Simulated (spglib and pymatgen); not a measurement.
# LiPd7 in Fm-3m

Space group Fm-3m (No. 225); a = 7.771 Å, b = 7.771 Å, c = 7.771 Å, α = 90.00°, β = 90.00°, γ = 90.00°

| atom | site | symmetry | x | y | z |
|---|---|---|---|---|---|
| Li | 4a | m-3m | 0.0000 | 0.0000 | 0.0000 |
| Pd | 4b | m-3m | 0.5000 | 0.5000 | 0.5000 |
| Pd | 24d | m.mm | 0.0000 | 0.2500 | 0.2500 |

The cell is strained by -3 % along [001]; perpendicular directions and fractional coordinates are kept.

Problem. Give the symmetry of the changed crystal and its independent sites.

Solution. Tetragonal, point group 4/mmm (order 16, from 48), Pearson symbol tI16. (No energy is implied.) Sites in one of the equivalent settings:

Space group I4/mmm (No. 139); a = b = 5.495 Å, c = 7.538 Å, α = β = γ = 90.00°

```csv
atom,site,symmetry,x,y,z
Li,2a,4/mmm,0.0000,0.0000,0.0000
Pd,2b,4/mmm,0.0000,0.0000,0.5000
Pd,4c,mmm.,0.0000,0.5000,0.0000
Pd,8f,..2/m,0.2500,0.2500,0.2500
```

Coordinates from mp-1079855 of the Materials Project (computed, not measured). Worked out with spglib and pymatgen to 0.01 Å.
